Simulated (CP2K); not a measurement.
A self-consistent single point of BaTiO3 (Pm-3m, 5 atoms in the cell) with CP2K.

Level of theory: PBEsol, GPW, DZVP-MOLOPT-SR-GTH basis, GTH-PBE potentials (GTH_POTENTIALS) (CP2K).

```
BaTiO3
1.0
    4.06940     0.00000     0.00000
    0.00000     4.06940     0.00000
    0.00000     0.00000     4.06940
Ba Ti O
1 1 3
Direct
  0.50000   0.50000   0.50000
  0.00000   0.00000   0.00000
  0.50000   0.00000   0.00000
  0.00000   0.50000   0.00000
  0.00000   0.00000   0.50000
```

Reference input (self-consistent single point, DFT PBE, GPW, DZVP-MOLOPT-SR-GTH basis, GTH-PBE potentials (GTH_POTENTIALS)): CUTOFF = 600 Ry; REL_CUTOFF = 40 Ry; KPOINTS/SCHEME = MACDONALD 4 4 4 0.125 0.125 0.125; XC_FUNCTIONAL = PBE; Ba/BASIS_SET = DZVP-MOLOPT-SR-GTH-q10; Ba/POTENTIAL = GTH-PBE-q10; Ti/BASIS_SET = DZVP-MOLOPT-SR-GTH-q12; Ti/POTENTIAL = GTH-PBE-q12; O/BASIS_SET = DZVP-MOLOPT-SR-GTH-q6; O/POTENTIAL = GTH-PBE-q6; METHOD = GPW; EPS_DEFAULT = 1e-10. This run's input differs from it in these lines:

```diff
@@ -39,3 +39,6 @@
     &XC
-      &XC_FUNCTIONAL PBE
+      &XC_FUNCTIONAL
+        &PBE
+          PARAMETRIZATION PBESOL
+        &END PBE
       &END XC_FUNCTIONAL
```

Output, abridged:

```
 SCF WAVEFUNCTION OPTIMIZATION

  Step     Update method      Time    Convergence         Total energy    Change
     1 NoMix/Diag. 0.40E+00      -     2.34455164      -132.3791559021 -1.32E+02
     2 Broy./Diag. 0.40E+00      -     0.35341968      -130.2781042538  2.10E+00
     3 Broy./Diag. 0.40E+00      -     0.02282886      -132.5752945477 -2.30E+00
     4 Broy./Diag. 0.40E+00      -     0.05621922      -131.8054824337  7.70E-01
     5 Broy./Diag. 0.40E+00      -     0.00154317      -131.6331823123  1.72E-01
     6 Broy./Diag. 0.40E+00      -     0.01675648      -131.7152818778 -8.21E-02
   [... 3 lines left out ...]
    10 Broy./Diag. 0.40E+00      -     0.00005130      -131.8305047925  2.05E-03
    11 Broy./Diag. 0.40E+00      -     0.00001314      -131.8303132997  1.91E-04
    12 Broy./Diag. 0.40E+00      -     0.00000370      -131.8303624378 -4.91E-05
    13 Broy./Diag. 0.40E+00      -     0.00000064      -131.8303559874  6.45E-06
  *** SCF run converged in    13 steps ***

  Overlap energy of the core charge distribution:               0.00000000000000
  Self energy of the core charge distribution:               -283.71747647941447
  Core Hamiltonian energy:                                     72.09236656745202
  Hartree energy:                                             101.12058050887828
  Exchange-correlation energy:                                -21.32582658429472

  Total energy:                                              -131.83035598737891

                     Mulliken Population Analysis

 #  Atom  Element  Kind  Atomic population                           Net charge
       1     Ba       1          8.593332                              1.406668
       2     Ti       2         11.457551                              0.542449
   [... lines left out ...]

 STRESS| Analytical stress tensor [bar]
 STRESS|                        x                   y                   z
 STRESS|      x       -9.01026139639E+04   1.74307489394E-04   1.74309091025E-04
 STRESS|      y        1.74307489394E-04  -9.01026140970E+04   1.74307824485E-04
 STRESS|      z        1.74309091025E-04   1.74307824485E-04  -9.01026114795E+04
 STRESS| 1/3 Trace                                            -9.01026131801E+04
```

The run converged in 13 iterations. Against the reference run the pressure goes from -3.87 to -9.01 GPa and the gap on the mesh goes from 1.555 to 1.525 eV.

The starting cell comes from a database of computed structures (which also holds hypothetical and non-ambient phases and stackings), without a prior relaxation at this level. Its lattice was rescaled by a random factor within 2.5 % of one. Values carry the incompleteness of an atom-centred basis. The potentials were made for another functional than the one used. With a pressure of about -9 GPa the cell is away from its equilibrium volume at this level.
